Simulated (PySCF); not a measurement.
Gas-phase reaction: 3 CH2NH + C2H2 (acetylene) → 3 HCN + 2 CH4

Method: PySCF energies plus ideal-gas RRHO corrections (1 bar). † marks an energy on the PBE0/def2-TZVP geometry and frequencies; other levels use their own. All species are closed-shell singlets. CH2NH: computed as isolated molecules; such fragments, hydroxides, amides, oligomers or adducts are transient or little studied in the gas.

PBE0/def2-TZVP gives ΔH°(298 K) = -220 kJ.

Problem. What do PBE0/def2-SVP†, PBE0/def2-QZVP†, PBE/def2-SVP give?

Solution. PBE0/def2-SVP†: -215 kJ; PBE0/def2-QZVP†: -213 kJ; PBE/def2-SVP: -215 kJ. For scale, ΔH°(298 K) is -220 kJ at this level, -246 kJ at ωB97M-V/def2-TZVP†, and runs from -318 to -131 kJ over the 20 levels computed († marks an energy on the PBE0/def2-TZVP geometry).
